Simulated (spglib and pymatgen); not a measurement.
```
FeMo3PtN
1.0
    6.78105     0.00000     0.00000
    0.00000     6.78105     0.00000
    0.00000     0.00000     6.78105
Fe Mo Pt N
4 12 4 4
Direct
  0.18431   0.81569   0.31569
  0.31569   0.18431   0.81569
  0.68431   0.68431   0.68431
  0.81569   0.31569   0.18431
  0.80378   0.95820   0.37106
  0.69622   0.04180   0.87106
  0.30378   0.54180   0.62894
  0.19622   0.45820   0.12894
  0.37106   0.80378   0.95820
  0.87106   0.69622   0.04180
  0.62894   0.30378   0.54180
  0.12894   0.19622   0.45820
  0.95820   0.37106   0.80378
  0.04180   0.87106   0.69622
  0.54180   0.62894   0.30378
  0.45820   0.12894   0.19622
  0.56252   0.43748   0.93748
  0.93748   0.56252   0.43748
  0.06252   0.06252   0.06252
  0.43748   0.93748   0.56252
  0.87450   0.12550   0.62550
  0.62550   0.87450   0.12550
  0.37450   0.37450   0.37450
  0.12550   0.62550   0.87450
```

Task: Determine the space group and list the independent atoms.

Result: Cubic, point group 23, Pearson symbol cP24; the primitive cell holds 24 atoms. Sites, in one of the equivalent choices of origin:

Space group P2₁3 (No. 198); a = b = c = 6.7810 Å, α = β = γ = 90.00°

```csv
atom,site,symmetry,x,y,z
Fe,4a,.3.,0.6843,0.6843,0.6843
Mo,12b,1,0.1289,0.1962,0.4582
Pt,4a,.3.,0.0625,0.0625,0.0625
N,4a,.3.,0.3745,0.3745,0.3745
```

Coordinates from mp-1225033 of the Materials Project (computed, not measured). Analysis: spglib and pymatgen, 0.01 Å.
